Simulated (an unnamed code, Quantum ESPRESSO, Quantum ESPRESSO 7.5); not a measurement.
## Ir(100) under a row of overlayers

Which overlayers raise and which lower the work function of Ir(100), and does electronegativity predict it?

Method: plane-wave DFT, PBE, GBRV ultrasoft pseudopotentials (geometry by the unnamed code with PAW datasets; geometry under PBE), in Quantum ESPRESSO 7.5.

The experiments to compare with:

For Ir (clean (100) face, which reconstructs), “Anisotropic work function of elemental crystals” (2019, arxiv:1902.07811) quotes earlier work: work function (clean (100) face, which reconstructs) 5.96 eV.

## Step 1: The structure

The cell holds 5 atoms: 5 Ir. Cell: a = 2.715 Å, b = 2.715 Å, c = 23.680 Å, α = 90.0°, β = 90.0°, γ = 90.0°. It derives from Ir. Vacuum lies along c.

This is the clean slab. Each overlayer is one atom a surface cell, set on the hollow site and held there by symmetry.

This run has no spin polarisation although its electron count is odd. A spin-polarised state was not tried and may lie lower.

## Step 2: Relaxation with the unnamed code, clean face

The geometry comes first, from a plane-wave PAW code, so that the later runs on this slab share one structure.

Input file input.yaml:

```yaml
crystal:
  lattice:
    - [2.7152900398, 0.0, 0.0]
    - [0.0, 2.7152900398, 0.0]
    - [0.0, 0.0, 23.68]
  atoms:
    - { symbol: Ir, position: [0.0, 0.0, 0.3378378378] }
    - { symbol: Ir, position: [0.5, 0.5, 0.4189189189] }
    - { symbol: Ir, position: [0.0, 0.0, 0.5] }
    - { symbol: Ir, position: [0.5, 0.5, 0.5810810811] }
    - { symbol: Ir, position: [0.0, 0.0, 0.6621621622] }
kpoints:
  mp_grid: { grid: [10, 10, 1] }
hamiltonian:
  xc: pbe
scf:
  occupations: { method: fermi_dirac, width: 0.1 }
  convergence: { dr2_threshold: 1.0e-08 }
efield:
  axis: 3
  dipole_correction: true
  ramp_position: 0.97
  ramp_width: 0.04
relax:
  f_tol: 0.01
  constraints: [{ sites: [0, 1, 2] }]
output:
  write_potential: true
  write_density: true
  volumetric_format: npy
```

Launch:

```
> dft run input.yaml --threads 4 --pin off --max-ram 8192MiB --backend cpu --events-out ev --progress --plain --runs-dir out
```

Numbers of over 12 decimals in the logs are rounded to 6 here.

What it wrote:

```text
Engine: dft, x86_64-unknown-linux-gnu
Pseudopotentials: kind: paw
Pseudopotential: Ir, paw, valence charge 17, recommended cutoff 420 eV (normal), Ir.paw
Functional definition: PBE
  parameter kappa = 0.804
  parameter beta = 0.066725
  exchange = pbe_x(kappa = kappa, mu = beta*pi^2/3)
  correlation = pbe_c(beta = beta)
Crystal: 5 atoms, lattice volume = 174.588 Å³
Basis set: ecut = 420 eV, 3483 PW (Γ), exchange–correlation on 40×40×320 points (8 copies of the dense FFT grid, shifted against one another)
Bands: 51, of which v1, the nominal top of the filled ones, is band 43 counted from 1 (42 counted from 0)
Symmetry: 8 space group operations
k-points: 21 of 100
Non-local potential: Ir, projectors of the file, l = 0: 3, l = 1: 2, l = 2: 2, l = 3: 1
PAW form: soft (Blöchl's): semilocal exchange-correlation on the pseudo side does not see the compensation charge
PAW one-centre angular grid: Ir, 590 points (default); XC on 64 Gauss nodes
Initial density: superposition of atomic densities (neutral atoms: chi_scale 0, normalization atom), corrected by the library's trained network
Initial wavefunctions: pseudopotential atomic-orbital guess
Functional: x = pbe(κ = 0.804, μ = 0.219515), c = pbe(β = 0.066725)
SCF iter   1: F=—  HF=-59673.978689 eV  |F-HF|=—  |Δ(HF+E_count)|=         —  Δρ=9.59e-3  dr2=1.84e0  ethr=1.77e-3  p=0.000 e·Å  D=4.44e-5 V/Å  ΔV_dip=-0.00 eV  dr2_dipole=5.31e-6  V_vac-E_F(+/−)=5.07/5.07 eV  ⟨swp⟩=8.6  Hψ=4691  notcnv=0
efield: sawtooth ramp at fractional position 0.9700 (set: `efield.ramp_position`, or a place that a band, a saddle search or an elastic batch's reference lends), width 0.0400; the density the first Hamiltonian is built on has a dipole p = 0.000 e·Å; the dipole correction subtracts the counter field D = 4.44e-5 V/Å, which shifts the + side's vacuum level by -0.00 eV against the − side's; the planar-averaged density in the ramp window peaks in size at 2.1e-5 e/Å³
preconditioner: auto → LDOS  [metal: Δε(μ)=0.029 eV  Ē_g=6.053 eV  σ=0.100 eV  W_gap=0.07  n_scr=38 (ndim 8)  ℏωp=18.9 eV  f_vac=0.529  D(μ)=5.57/eV (n_scr^D=38)  β→1.0]
SCF iter   2: F=—  HF=-59673.935064 eV  |F-HF|=—  |Δ(HF+E_count)|=   4.36e-2  Δρ=2.88e-3  dr2=1.87e-2  ethr=1.77e-3  p=0.000 e·Å  D=3.01e-5 V/Å  ΔV_dip=-0.00 eV  dr2_dipole=3.95e-6  V_vac-E_F(+/−)=5.45/5.45 eV  ⟨swp⟩=2.0  Hψ=1297  notcnv=0  defer=8
SCF iter   3: F=—  HF=-59673.935444 eV  |F-HF|=—  |Δ(HF+E_count)|=   3.79e-4  Δρ=1.85e-3  dr2=1.73e-2  ethr=2.20e-5  p=-0.000 e·Å  D=-2.33e-5 V/Å  ΔV_dip=0.00 eV  dr2_dipole=1.09e-5  V_vac-E_F(+/−)=5.44/5.44 eV  ⟨swp⟩=3.0  Hψ=2155  notcnv=0  defer=8
SCF iter   4: F=—  HF=-59673.932333 eV  |F-HF|=—  |Δ(HF+E_count)|=   3.11e-3  Δρ=3.21e-4  dr2=3.99e-4  ethr=2.03e-5  p=-0.000 e·Å  D=-1.14e-5 V/Å  ΔV_dip=0.00 eV  dr2_dipole=7.70e-7  V_vac-E_F(+/−)=5.49/5.49 eV  ⟨swp⟩=2.0  Hψ=1519  notcnv=0  defer=8
SCF iter   5: F=—  HF=-59673.932370 eV  |F-HF|=—  |Δ(HF+E_count)|=   3.77e-5  Δρ=1.69e-4  dr2=1.41e-4  ethr=4.70e-7  p=-0.000 e·Å  D=-9.33e-6 V/Å  ΔV_dip=0.00 eV  dr2_dipole=1.79e-7  V_vac-E_F(+/−)=5.52/5.52 eV  ⟨swp⟩=3.0  Hψ=1909  notcnv=0  defer=8
SCF iter   6: F=—  HF=-59673.932338 eV  |F-HF|=—  |Δ(HF+E_count)|=   3.24e-5  Δρ=5.02e-5  dr2=7.64e-6  ethr=1.66e-7  p=-0.000 e·Å  D=-6.93e-6 V/Å  ΔV_dip=0.00 eV  dr2_dipole=6.39e-8  V_vac-E_F(+/−)=5.53/5.53 eV  ⟨swp⟩=2.4  Hψ=1666  notcnv=0  defer=8
SCF iter   7: F=—  HF=-59673.932296 eV  |F-HF|=—  |Δ(HF+E_count)|=   4.20e-5  Δρ=1.56e-5  dr2=1.16e-6  ethr=8.98e-9  p=-0.000 e·Å  D=-2.28e-6 V/Å  ΔV_dip=0.00 eV  dr2_dipole=1.66e-9  V_vac-E_F(+/−)=5.53/5.53 eV  ⟨swp⟩=3.1  Hψ=2023  notcnv=0  defer=8
SCF iter   8: F=—  HF=-59673.932297 eV  |F-HF|=—  |Δ(HF+E_count)|=   7.16e-7  Δρ=4.08e-6  dr2=3.16e-8  ethr=1.36e-9  p=-0.000 e·Å  D=-9.22e-7 V/Å  ΔV_dip=0.00 eV  dr2_dipole=2.07e-10  V_vac-E_F(+/−)=5.53/5.53 eV  ⟨swp⟩=2.3  Hψ=1540  notcnv=0  defer=8
SCF iter   9: F=-59673.932297 eV  HF=-59673.932297 eV  |F-HF|=1.91e-8  |Δ(HF+E_count)|=   1.23e-7  Δρ=1.21e-6  dr2=2.32e-9  ethr=1.18e-11  p=-0.000 e·Å  D=-6.35e-7 V/Å  ΔV_dip=0.00 eV  dr2_dipole=1.27e-10  V_vac-E_F(+/−)=5.53/5.53 eV  ⟨swp⟩=10.9  Hψ=8142  notcnv=0
SCF 1 converged in 9 iterations: F = -59673.932297 eV  dr2 = 2.32e-9
  greatest PAW one-centre occupation: 1.000 electrons in one spin orbital (limit 2), on the Ir atom at site 2 (counted from 0), in its partial waves of l = 0
relax step   1: F+E_penalty+E_count = -59673.93229702 eV  Δ(F+E_penalty+E_count) = +0.000e0 eV  max|allowed force component| = 1.149e0 eV/Å  Δτ_max = 0.0000 Å  (9 SCF iters, accepted)
Initial density: handed on by an earlier stage of this run
Initial wavefunctions: those handed on with the density
iter 1 solved again at ethr=3.77e-4 eV; its pass at ethr=3.10e-3 eV (dr2=3.20e-1 eV) is discarded
SCF iter   1: F=—  HF=-59673.955641 eV  |F-HF|=—  |Δ(HF+E_count)|=         —  Δρ=6.69e-3  dr2=2.87e-1  ethr=3.77e-4  p=-0.000 e·Å  D=-1.79e-6 V/Å  ΔV_dip=0.00 eV  dr2_dipole=1.07e-1  V_vac-E_F(+/−)=5.51/5.51 eV  ⟨swp⟩=1.9  Hψ=3769  notcnv=0  defer=8
efield: sawtooth ramp at fractional position 0.9700 (set: `efield.ramp_position`, or a place that a band, a saddle search or an elastic batch's reference lends), width 0.0400; the density the first Hamiltonian is built on has a dipole p = -0.000 e·Å; the dipole correction subtracts the counter field D = -1.79e-6 V/Å, which shifts the + side's vacuum level by +0.00 eV against the − side's; the planar-averaged density in the ramp window peaks in size at 3.6e-6 e/Å³
preconditioner: auto → LDOS  [metal: Δε(μ)=0.006 eV  Ē_g=6.151 eV  σ=0.100 eV  W_gap=0.01  n_scr=38 (ndim 8)  ℏωp=18.9 eV  f_vac=0.530  D(μ)=5.04/eV (n_scr^D=16)  β→1.0]
SCF iter   2: F=—  HF=-59673.955128 eV  |F-HF|=—  |Δ(HF+E_count)|=   5.13e-4  Δρ=3.53e-3  dr2=5.36e-2  ethr=3.38e-4  p=-0.000 e·Å  D=-2.50e-4 V/Å  ΔV_dip=0.01 eV  dr2_dipole=4.21e-3  V_vac-E_F(+/−)=5.53/5.53 eV  ⟨swp⟩=2.0  Hψ=1706  notcnv=0  defer=8
SCF iter   3: F=—  HF=-59673.942840 eV  |F-HF|=—  |Δ(HF+E_count)|=   1.23e-2  Δρ=8.58e-4  dr2=3.40e-3  ethr=6.30e-5  p=-0.002 e·Å  D=-1.66e-3 V/Å  ΔV_dip=0.04 eV  dr2_dipole=7.73e-5  V_vac-E_F(+/−)=5.56/5.53 eV  ⟨swp⟩=2.8  Hψ=1917  notcnv=0  defer=8
SCF iter   4: F=—  HF=-59673.942062 eV  |F-HF|=—  |Δ(HF+E_count)|=   7.78e-4  Δρ=2.15e-4  dr2=7.70e-5  ethr=4.00e-6  p=-0.002 e·Å  D=-1.71e-3 V/Å  ΔV_dip=0.04 eV  dr2_dipole=3.15e-6  V_vac-E_F(+/−)=5.56/5.52 eV  ⟨swp⟩=2.8  Hψ=1841  notcnv=0  defer=8
[...]
SCF iter   2: F=—  HF=-59673.976716 eV  |F-HF|=—  |Δ(HF+E_count)|=   1.06e-3  Δρ=1.62e-3  dr2=9.66e-3  ethr=8.85e-5  p=-0.002 e·Å  D=-2.25e-3 V/Å  ΔV_dip=0.05 eV  dr2_dipole=9.65e-5  V_vac-E_F(+/−)=5.58/5.52 eV  ⟨swp⟩=2.0  Hψ=1681  notcnv=0  defer=8
SCF iter   3: F=—  HF=-59673.974300 eV  |F-HF|=—  |Δ(HF+E_count)|=   2.42e-3  Δρ=4.38e-4  dr2=9.29e-4  ethr=1.14e-5  p=-0.002 e·Å  D=-1.76e-3 V/Å  ΔV_dip=0.04 eV  dr2_dipole=2.40e-5  V_vac-E_F(+/−)=5.57/5.52 eV  ⟨swp⟩=3.1  Hψ=2031  notcnv=0  defer=8
SCF iter   4: F=—  HF=-59673.974108 eV  |F-HF|=—  |Δ(HF+E_count)|=   1.92e-4  Δρ=8.03e-5  dr2=3.38e-5  ethr=1.09e-6  p=-0.002 e·Å  D=-1.75e-3 V/Å  ΔV_dip=0.04 eV  dr2_dipole=4.96e-6  V_vac-E_F(+/−)=5.56/5.52 eV  ⟨swp⟩=2.5  Hψ=1717  notcnv=0  defer=8
SCF iter   5: F=—  HF=-59673.974085 eV  |F-HF|=—  |Δ(HF+E_count)|=   2.35e-5  Δρ=2.64e-5  dr2=2.58e-6  ethr=3.98e-8  p=-0.001 e·Å  D=-1.55e-3 V/Å  ΔV_dip=0.04 eV  dr2_dipole=3.74e-7  V_vac-E_F(+/−)=5.56/5.52 eV  ⟨swp⟩=2.2  Hψ=1714  notcnv=0  defer=8
SCF iter   6: F=—  HF=-59673.974089 eV  |F-HF|=—  |Δ(HF+E_count)|=   4.92e-6  Δρ=1.07e-5  dr2=4.60e-7  ethr=3.04e-9  p=-0.001 e·Å  D=-1.46e-3 V/Å  ΔV_dip=0.03 eV  dr2_dipole=8.38e-8  V_vac-E_F(+/−)=5.56/5.52 eV  ⟨swp⟩=2.1  Hψ=1617  notcnv=0  defer=8
SCF iter   7: F=—  HF=-59673.974090 eV  |F-HF|=—  |Δ(HF+E_count)|=   4.44e-7  Δρ=3.78e-6  dr2=7.00e-8  ethr=5.42e-10  p=-0.001 e·Å  D=-1.39e-3 V/Å  ΔV_dip=0.03 eV  dr2_dipole=3.29e-9  V_vac-E_F(+/−)=5.56/5.52 eV  ⟨swp⟩=2.3  Hψ=1622  notcnv=0  defer=8
SCF iter   8: F=-59673.974090 eV  HF=-59673.974090 eV  |F-HF|=1.77e-8  |Δ(HF+E_count)|=   1.02e-8  Δρ=1.16e-6  dr2=5.48e-9  ethr=1.18e-11  p=-0.001 e·Å  D=-1.37e-3 V/Å  ΔV_dip=0.03 eV  dr2_dipole=2.08e-12  V_vac-E_F(+/−)=5.56/5.52 eV  ⟨swp⟩=8.6  Hψ=8616  notcnv=0
SCF 3 converged in 8 iterations: F = -59673.974090 eV  dr2 = 5.48e-9
relax step   3: F+E_penalty+E_count = -59673.97408990 eV  Δ(F+E_penalty+E_count) = -3.203e-2 eV  max|allowed force component| = 3.532e-2 eV/Å  Δτ_max = 0.0469 Å  (8 SCF iters, accepted)
SCF iter   1: F=—  HF=-59673.974188 eV  |F-HF|=—  |Δ(HF+E_count)|=         —  Δρ=2.47e-4  dr2=7.25e-4  ethr=7.19e-6  p=-0.001 e·Å  D=-1.37e-3 V/Å  ΔV_dip=0.03 eV  dr2_dipole=3.11e-4  V_vac-E_F(+/−)=5.56/5.53 eV  ⟨swp⟩=2.0  Hψ=1882  notcnv=0  defer=8
efield: sawtooth ramp at fractional position 0.9700 (set: `efield.ramp_position`, or a place that a band, a saddle search or an elastic batch's reference lends), width 0.0400; the density the first Hamiltonian is built on has a dipole p = -0.001 e·Å; the dipole correction subtracts the counter field D = -1.37e-3 V/Å, which shifts the + side's vacuum level by +0.03 eV against the − side's; the planar-averaged density in the ramp window peaks in size at 2.8e-6 e/Å³
preconditioner: auto → LDOS  [metal: Δε(μ)=0.037 eV  Ē_g=6.109 eV  σ=0.100 eV  W_gap=0.09  n_scr=38 (ndim 8)  ℏωp=18.9 eV  f_vac=0.529  D(μ)=5.29/eV (n_scr^D=28)  β→1.0]
SCF iter   2: F=—  HF=-59673.974161 eV  |F-HF|=—  |Δ(HF+E_count)|=   2.70e-5  Δρ=9.11e-5  dr2=2.63e-5  ethr=8.52e-7  p=-0.001 e·Å  D=-1.43e-3 V/Å  ΔV_dip=0.03 eV  dr2_dipole=1.79e-6  V_vac-E_F(+/−)=5.56/5.52 eV  ⟨swp⟩=2.0  Hψ=1479  notcnv=0  defer=8
SCF iter   3: F=—  HF=-59673.974134 eV  |F-HF|=—  |Δ(HF+E_count)|=   2.75e-5  Δρ=7.13e-5  dr2=2.10e-5  ethr=3.10e-8  p=-0.001 e·Å  D=-1.38e-3 V/Å  ΔV_dip=0.03 eV  dr2_dipole=3.93e-7  V_vac-E_F(+/−)=5.56/5.52 eV  ⟨swp⟩=3.0  Hψ=2331  notcnv=0  defer=8
SCF iter   4: F=—  HF=-59673.974148 eV  |F-HF|=—  |Δ(HF+E_count)|=   1.38e-5  Δρ=6.71e-6  dr2=1.97e-7  ethr=2.47e-8  p=-0.001 e·Å  D=-1.40e-3 V/Å  ΔV_dip=0.03 eV  dr2_dipole=8.89e-9  V_vac-E_F(+/−)=5.56/5.52 eV  ⟨swp⟩=2.1  Hψ=1599  notcnv=0  defer=8
SCF iter   5: F=—  HF=-59673.974137 eV  |F-HF|=—  |Δ(HF+E_count)|=   1.10e-5  Δρ=2.24e-6  dr2=1.51e-8  ethr=2.32e-10  p=-0.001 e·Å  D=-1.39e-3 V/Å  ΔV_dip=0.03 eV  dr2_dipole=9.06e-10  V_vac-E_F(+/−)=5.56/5.52 eV  ⟨swp⟩=2.9  Hψ=2076  notcnv=0  defer=8
SCF iter   6: F=-59673.974137 eV  HF=-59673.974137 eV  |F-HF|=2.15e-8  |Δ(HF+E_count)|=   1.08e-7  Δρ=9.19e-7  dr2=1.93e-9  ethr=1.18e-11  p=-0.001 e·Å  D=-1.38e-3 V/Å  ΔV_dip=0.03 eV  dr2_dipole=2.00e-10  V_vac-E_F(+/−)=5.56/5.52 eV  ⟨swp⟩=10.2  Hψ=7715  notcnv=0
SCF 4 converged in 6 iterations: F = -59673.974137 eV  dr2 = 1.93e-9
relax step   4: F+E_penalty+E_count = -59673.97413674 eV  Δ(F+E_penalty+E_count) = -4.684e-5 eV  max|allowed force component| = 6.429e-3 eV/Å  Δτ_max = 0.0044 Å  (6 SCF iters, accepted)
NSCF: frozen V_eff on 21 k-points
the band table was solved once a step of the walk had ended and its energy, with any forces and stress, was formed, with the checks that follow a solve (5264 applications of the Hamiltonian). They found nothing against the state; the energy, forces and stress were not computed again (output.eigenvalues in the input reference)
WARN: The output density's exchange-correlation potential varies sharply where the density is thin. Do not read a vacuum level from v_tot or v_xc, or from such a field of the output density. On a cell that repeats whose density bears no net charge and no dipole along the vacuum's axis use v_es (v_loc + v_h of the components); under efield.dipole_correction with no amplitude use v_es + v_field, which holds any externa [...]
SCF converged after 6 iterations
Free energy (F): -59673.974137 eV
Harris-Foulkes:  -59673.974137 eV  (|F-HF|=2.15e-8)
Internal energy: -59673.795340 eV  (E = F + TS)
E sigma→0 (E₀):  -59673.884739 eV
Entropy (-TS):   -0.178796 eV (-35.759 meV/atom)
Fermi energy:    7.134062 eV
Dipole field:    D = -0.001362 V/Å  (p = -0.001314 e·Å, saw-weighted, corrected)
Work function:   Φ+ = 5.5566 eV   Φ− = 5.5243 eV
Levels:          The Fermi level and band energies are counted from a zero that moves with the ramp; work functions are not
--- Per-component energies (eV) ---
  E_band       = -1967.257888
  E_kinetic    = 3109.113757
  E_local      = -130617.226134  (includes V_loc(G=0)·N_el)
  E_nonlocal   = 365.183252
  E_hartree    = 63915.035230
  E_xc         = -1335.586630
  E_vxc        = -1494.594209  (∫ρ·V_xc dr)
  E_paw        = -46117.284988  (= ΣΔE_a)
  E_vpaw       = -1159.828775  (= ΣTr[D̂ρ^β])
  E_aug_tail   = 0.000283  (compensation charges beyond the density's cutoff)
  E_efield     = 0.000001  (sawtooth field / dipole correction)
  E_vefield    = 0.028661  (∫n·V_field dr)
  E_ewald      = 51006.969889
  E_smearing   = -0.178796  (= −TS)
  E_closure    = -0.000000  (closes the sum)
  Σ components = -59673.974137   (vs F -59673.974137, Δ=0.00e0)
--- Forces (eV/Å), atoms counted from 1 ---
  atom   1  Ir     0.00000000    -0.00000000     0.66021450
  atom   2  Ir    -0.00000000    -0.00000000    -0.99278719
  atom   3  Ir     0.00000000     0.00000000     0.34288971
  atom   4  Ir    -0.00000000    -0.00000000    -0.00390482
  atom   5  Ir    -0.00000000    -0.00000000    -0.00642892
  max |Σ_I F_I| component: 1.67e-5 eV/Å
--- Band table (eV; the first three rows and the last of 21) ---
  k-point 0: bands = [... 39 lower, 5.9367, 6.1888, 6.5813, 7.3402, 7.4332, 7.4332, 7.6329, 8.0000, ... 4 higher]
  k-point 1: bands = [... 39 lower, 6.0302, 6.3846, 6.4840, 6.6756, 6.8119, 7.2375, 7.7189, 7.7678, ... 4 higher]
  k-point 2: bands = [... 39 lower, 5.9687, 6.0511, 6.2521, 6.3437, 6.5746, 7.3100, 7.6046, 8.0078, ... 4 higher]
  k-point 20: bands = [... 39 lower, 7.8015, 8.5891, 8.6365, 8.7003, 9.2773, 9.4009, 10.2772, 10.2772, ... 4 higher]
--- Relaxed structure (4 steps of the walk, 4 accepted, 0 SCFs on fresh bases) ---
  F+E_penalty+E_count = -59673.97413674 eV   max|allowed force component| = 6.429e-3 eV/Å
  atoms:
    - { symbol: Ir, position: [0.0, 0.0, 0.3378378378] }
    - { symbol: Ir, position: [0.500000, 0.500000, 0.418919] }
    - { symbol: Ir, position: [0.0, 0.0, 0.5] }
    - { symbol: Ir, position: [0.500000, 0.500000, 0.583834] }
    - { symbol: Ir, position: [-8.430694998832164e-19, 0, 0.661665] }
```

Elapsed: 17 s, on 4 threads of Intel Xeon at 2.70GHz, shared host; peak memory 0.57 GiB.

The steps of the relaxation:

```
step  energy less that of the first step (eV)  largest force component (eV/Å)
   1                                   0.0000                          1.1487
   2                                  -0.0098                          1.0487
   3                                  -0.0418                          0.0353
   4                                  -0.0418                          0.0064
```

Forces are held to the 8 operations that the run works with; a distortion that breaks them can't arise in this run.

The atoms that moved most (Å):

| atom | dx | dy | dz | length |
| --- | --- | --- | --- | --- |
| Ir4 | 0.000 | 0.000 | 0.065 | 0.065 |
| Ir5 | 0.000 | 0.000 | -0.012 | 0.012 |

Final coordinates:

```xyz
5
Lattice="2.7153 0.0000 0.0000 0.0000 2.7153 0.0000 0.0000 0.0000 23.6800" Properties=species:S:1:pos:R:3
Ir    0.0000    0.0000    8.0000
Ir    1.3576    1.3576    9.9200
Ir    0.0000    0.0000   11.8400
Ir    1.3576    1.3576   13.8252
Ir    0.0000    0.0000   15.6682
```

The relaxation lowers the energy by 8 meV an atom. Held were the atoms numbered 1, 2 and 3; the forces quoted are those on the free ones.

This step gave:

| Item | Value |
| --- | --- |
| free energy | -59673.9741 eV |
| energy at zero smearing | -59673.8847 eV |
| smearing term TS | 0.1788 eV |
| Fermi energy | 7.134 eV |
| symmetry operations | 8 |
| work function of the upper face | 5.557 eV |
| work function of the lower face | 5.524 eV |
| dipole along the normal | -0.001314 e·Å |

[end of part 1 of 9]

[Logs are printed without paths, hosts, clocks, repeated set-up lines and the standing remarks that a program may print on its own settings, such as how far it seeks lower states.]

[Hosts, paths, dates, database ids (printed as entryN), source tags and the programs' standing remarks are cut or masked in the printed files.]

[Maps of the electrostatic potential energy from the unnamed code leave out the sawtooth potential of an applied field or a dipole correction, so their vacuum need not be flat; planar profiles and work functions include it.]
